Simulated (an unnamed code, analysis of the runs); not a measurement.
## imidazolate, between Ir atomic chains

Where do the molecule's levels lie against the Fermi level, and what passes?

Calculated with the unnamed code; DFT PBE, plane waves, PAW; relaxation of a junction, electrodes held but for their tips, in the first sound run; inputs show where later runs differ.

## Step 1: Set-up

The cell holds 20 atoms: 12 Ir, 2 N, 3 C and 3 H. Its edges and angles: a = 10.470 Å, b = 7.000 Å, c = 31.591 Å, α = 90.0°, β = 90.0°, γ = 90.0°. Electrodes: Ir atomic chain; the apex atoms were set 6.291 Å apart; the free molecule is c1c[nH]cn1. Regions: lower lead, 6 atoms (6 Ir); bridge, 8 atoms (2 N, 3 C and 3 H); upper lead, 6 atoms (6 Ir). Vacuum lies along a and b. The structure is stacked along c, and the current runs across the ab planes.

## Step 2: Relaxing the junction

The bridge and the electrodes' tips relax, while 8 atoms stay at the lead's spacing, so that the ends still repeat as a lead. A lower cutoff serves here, since only the geometry is wanted.

The input, input.yaml:

```yaml
crystal:
  lattice:
    - [10.47, 0.0, 0.0]
    - [0.0, 7.0, 0.0]
    - [0.0, 0.0, 31.5909293655]
  atoms:
    - { symbol: Ir, position: [0.418585542, 0.50000008, 0.0], spin: 1.0 }
    - { symbol: Ir, position: [0.418585542, 0.50000008, 0.072805709], spin: 1.0 }
    - { symbol: Ir, position: [0.418585542, 0.50000008, 0.145611417], spin: 1.0 }
    - { symbol: Ir, position: [0.418585542, 0.50000008, 0.218417126], spin: 1.0 }
    - { symbol: Ir, position: [0.418585542, 0.50000008, 0.291222835], spin: 1.0 }
    - { symbol: Ir, position: [0.418585542, 0.50000008, 0.364028543], spin: 1.0 }
    - { symbol: "N", position: [0.486451111, 0.500000092, 0.424756108] }
    - { symbol: C, position: [0.41386794, 0.500000034, 0.460685377] }
    - { symbol: "N", position: [0.485299569, 0.500000046, 0.494849294] }
    - { symbol: C, position: [0.608793689, 0.500000035, 0.480426893] }
    - { symbol: C, position: [0.611792385, 0.500000146, 0.436922118] }
    - { symbol: H, position: [0.310563584, 0.499999993, 0.459968612] }
    - { symbol: H, position: [0.688794637, 0.499999854, 0.502127208] }
    - { symbol: H, position: [0.689436416, 0.500000121, 0.414397625] }
    - { symbol: Ir, position: [0.418585542, 0.50000008, 0.563165748], spin: 1.0 }
    - { symbol: Ir, position: [0.418585542, 0.50000008, 0.635971457], spin: 1.0 }
    - { symbol: Ir, position: [0.418585542, 0.50000008, 0.708777165], spin: 1.0 }
    - { symbol: Ir, position: [0.418585542, 0.50000008, 0.781582874], spin: 1.0 }
    - { symbol: Ir, position: [0.418585542, 0.50000008, 0.854388583], spin: 1.0 }
    - { symbol: Ir, position: [0.418585542, 0.50000008, 0.927194291], spin: 1.0 }
magnetization:
  spin_polarized: true
kpoints:
  mp_grid: { grid: [1, 1, 1] }
scf:
  occupations: { method: fermi_dirac, width: 0.1 }
hamiltonian:
  xc: pbe
relax:
  constraints: [{ sites: [0, 1, 2, 3, 16, 17, 18, 19] }]
  f_tol: 0.07
  max_steps: 30
basis:
  ecutwfc: "340 eV"
```

Command:

```bash
$ dft run input.yaml --threads 8 --pin off --max-ram 16384MiB --backend cpu --events-out ev --progress --plain --runs-dir out
```

Then come: transmission, functional PBE; conductance and thermopower from T(E); transmission between the leads; landauer integrals; the molecule alone.

What does the calculation give for the conductance, PBE?

The junction conducts 0.182 G₀ at 300 K; the nearest peak of T(E) above 0.3 on either side, where the window holds one (others may lie past its ends), lies 0.78 eV below and 0.56 eV above the Fermi level. The thermopower is positive: weighted over the thermal window, the transmission is larger below the Fermi level than above it; between chains, a band edge of the lead can set that sign as well as the molecule's levels. Semilocal functionals put a molecule's frontier levels too near the Fermi level, so conductances off resonance usually come out too high.

* HOMO-LUMO gap of the free, neutral molecule: 4.84 eV
* conductance, PBE: 0.182 G₀
* thermopower, PBE: 17.5 μV/K
* spin polarisation of T at the Fermi level, PBE: 29.6 %
* conductance, LDA: 0.279 G₀
* thermopower, LDA: -14.6 μV/K

Atomic chains are idealised electrodes: their few narrow bands shape T(E) and they screen less than a metal face. Transport is coherent and elastic here: the atoms are frozen, so scattering by vibrations plays no part. The free region is short: held atoms still bear up to 1.1 eV/Å after a relaxation. Spin-orbit coupling is left out, which matters for the bands of heavy atoms. No search over magnetic orders was made; another may lie lower. In 2 runs the program finds the step of the lead's Hamiltonian too large, so longer leads may change the transmission. One term of the program's error estimate for a conductance, of a junction or of the perfect wire, reaches 27 % in this session.

Measured cost of this study's runs, whether or not they are used above (unnamed code), all on 8 threads of AMD EPYC 9R45 (Zen 5), shared host:

| run | level | formula | atoms | k-mesh | cutoff | wall time |
| --- | --- | --- | --- | --- | --- | --- |
| relaxation of atoms | PBE | H4C3N2 | 9 | 1×1×1 | 420 eV | 3 s |
| relaxation of atoms | PBE, spin-polarised | H3Ir12C3N2 | 20 | 1×1×1 | 340 eV | 42 s |
| SCF, transmission and DOS | PBE, spin-polarised | H3Ir12C3N2 | 20 | 1×1×3 | 420 eV | 65 s |
| SCF, transmission and DOS | LDA, spin-polarised | H3Ir12C3N2 | 20 | 1×1×3 | 420 eV | 58 s |

[Logs are printed without paths, hosts, clocks, repeated set-up lines and the standing remarks that a program may print on its own settings, such as how far it seeks lower states.]

[Hosts, paths, dates, database ids (printed as entryN), source tags and the programs' standing remarks are cut or masked in the printed files.]
